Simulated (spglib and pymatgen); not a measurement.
**Cs3TlO3 structure problem**

The cell below is in an arbitrary setting: basis, origin, orientation and order of atoms are not standard.

```
Cs3TlO3
1.0
   -8.29578    -7.37312     0.00000
    8.29578     0.00000     0.00000
   -1.00268     7.37312    11.91290
Cs O Tl
12 12 4
Direct
  0.32670   0.63994   0.37718
  0.58868   0.88120   0.99853
  0.71286   0.28162   0.26334
  0.95876   0.27200   0.87718
  0.86492   0.85441   0.22560
  0.80670   0.69921   0.91492
  0.93948   0.23200   0.49853
  0.11738   0.10687   0.72560
  0.08294   0.67242   0.14199
  0.73214   0.32162   0.64199
  0.55424   0.44675   0.41492
  0.34492   0.91368   0.76334
  0.94578   0.63397   0.53317
  0.65166   0.33985   0.03317
  0.38854   0.22902   0.16848
  0.46549   0.70478   0.76469
  0.28308   0.32460   0.97204
  0.19210   0.23362   0.47204
  0.47952   0.32000   0.66848
  0.72584   0.91965   0.60735
  0.20613   0.84884   0.37583
  0.01996   0.21377   0.10735
  0.07663   0.71934   0.87583
  0.59499   0.83428   0.26469
  0.49321   0.59617   0.63886
  0.31561   0.41857   0.13886
  0.17841   0.95745   0.50166
  0.35601   0.13505   0.00166
```

### Question
What is the symmetry of this crystal? Give space group, standard cell and sites.

### Answer
Monoclinic, point group 2/m, Pearson symbol mP28; the primitive cell holds 28 atoms. Sites, in one of the equivalent choices of origin:

Space group P2₁/c (No. 14); a = 8.2958 Å, b = 7.3731 Å, c = 11.9550 Å, α = γ = 90.00°, β = 94.81°

```
atom  site  symmetry       x       y       z
----  ----  --------  ------  ------  ------
Cs      4e         1  0.3515  0.1754  0.4283
Cs      4e         1  0.0485  0.3738  0.1553
Cs      4e         1  0.6278  0.1840  0.1931
Tl      4e         1  0.1620  0.9112  0.0686
O       4e         1  0.2528  0.6471  0.0371
O       4e         1  0.1005  0.4545  0.4018
O       4e         1  0.2983  0.0647  0.1944
```

Coordinates from mp-756122 of the Materials Project (computed, not measured). By spglib and pymatgen, symprec 0.01 Å.
